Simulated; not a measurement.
**Habitual settings against a tight run: InBiS₃ (P1, 10 atoms in the cell)**

Self-consistent single point.

```
InBiS3
1.0
    6.59365     0.00000     0.00000
    0.00000     3.90413     0.00000
   -0.24152     0.00000     9.90453
In Bi S
2 2 6
Direct
  0.24258   0.77133   0.99752
  0.77190   0.23710   0.01414
  0.60690   0.76222   0.35338
  0.39465   0.23992   0.66064
  0.73951   0.23831   0.50459
  0.25194   0.76005   0.48938
  0.58323   0.74984   0.85104
  0.41111   0.23937   0.13432
  0.90062   0.76429   0.14299
  0.09756   0.23755   0.85199
```

Method of the run: LDA (PW92), PAW files made with PBE (plane waves).

Base settings: basis.ecutwfc = 420 eV; kpoints.mp_grid.grid = 3 5 2; hamiltonian.xc = lda; hamiltonian.pseudopotentials = {kind: paw} (the program's default PAW files); scf.occupations.method = fermi_dirac; scf.occupations.width = 0.02 eV.

Tight run (finer mesh or higher cutoff; not a proven limit): basis.ecutwfc: 420 eV → 590 eV; kpoints.mp_grid.grid: 3 5 2 → 5 7 3; scf.convergence.dr2_threshold: default (1e-07 eV) → 1e-09 eV. It gave top of the valence band (on the code's own zero) 6.28 eV; gap on the k-point mesh 1.05 eV; pressure -1.22 GPa; largest force (vector length) 1.957 eV/Å.

Quick runs, as changes from the base:
- A: the base itself
- B: basis.ecutwfc: 420 eV → 250 eV; kpoints.mp_grid.grid: 3 5 2 → 1 1 1; kpoints.mp_grid.shift: default → 0.5 0.5 0.5
- C: basis.ecutwfc: 420 eV → 210 eV; kpoints.mp_grid.grid: 3 5 2 → 2 2 2; hamiltonian.xc: lda → pbesol; kpoints.mp_grid.shift: default → 0.5 0.5 0.5; scf.convergence.dr2_threshold: default (1e-07 eV) → 0.001 eV [PBEsol]
- D: basis.ecutwfc: 420 eV → 335 eV; kpoints.mp_grid.grid: 3 5 2 → 2 2 2; hamiltonian.xc: lda → pbesol [PBEsol]
- E: basis.ecutwfc: 420 eV → 250 eV; kpoints.mp_grid.grid: 3 5 2 → 3 3 3; kpoints.mp_grid.shift: default → 0.5 0.5 0.5

Dashes: energy of C, D, another energy zero.

Gaps are read on each run's own mesh, which may miss the band edges.

† marks runs with another functional, U, potentials or spin treatment: their distance from the tight run is not a convergence error alone.

The count of work is k-points × plane waves × bands × iterations; it is no time. 

Pressures in the table are the program's without its Pulay estimate, at a fixed set of plane waves; the tight run's value above holds the estimate.

The starting cell comes from a database of computed structures (which also holds hypothetical and non-ambient phases and stackings), without a prior relaxation at this level. Its atoms were displaced at random from the sites of space group no. 11. Spin-orbit coupling is off. In the base run, forces exceed 1 eV/Å.

| run | energy less tight (meV/atom) | pressure less tight (GPa) | largest miss in a force vector (eV/Å) | gap on the mesh less tight (eV) | count of work / tight |
|---|---|---|---|---|---|
| A | 3.1 | 0.01 | 0.019 | -0.005 | 0.15 |
| B | -408.6 | -16.27 | 1.191 | 0.821 | 0.0048 |
| C† | – | -47.94 | 0.424 | 0.951 | 0.0066 |
| D† | – | 2.15 | 0.296 | 0.213 | 0.059 |
| E | 266.1 | -12.07 | 0.128 | 0.389 | 0.061 |

Among the runs at the tight run's level, the energy misses run from 3.1 to 408.6 meV/atom.

Left out of this page: 1 run of the series outside the window shown, repeating another row's setting, or not comparable.

Keys are those of the program.
